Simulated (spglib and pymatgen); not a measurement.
## Yb$_{3}$Sn$_{5}$: a form to analyse

Yb3Sn5: orthorhombic, a = 10.1498 Å, b = 8.2537 Å, c = 10.5103 Å, α = 90.00°, β = 90.00°, γ = 90.00°.

Task: Compute d for (-1 -2 3) and (2 -1 0) and their interplanar angle.

Result: d(-1 -2 3) = 2.583 Å, d(2 -1 0) = 4.323 Å, angle between normals 83.6°; both lie in the zone [365].

Task: Give the spacings of the planes (310) and (1 -2 2) and the angle between them.

Result: d(310) = 3.130 Å, d(1 -2 2) = 3.091 Å, angle between normals 90.1°; both lie in the zone [2 -6 -7].

Task: Give the spacings of the planes (3 -1 1) and (3 -1 -2) and the angle between them.

Result: d(3 -1 1) = 3.000 Å, d(3 -1 -2) = 2.689 Å, angle between normals 47.4°; both lie in the zone [130].

The structure is the DFT-relaxed one (GGA, GGA+U or r2SCAN) of Materials Project entry mp-1190232. Worked out with spglib and pymatgen to 0.01 Å.
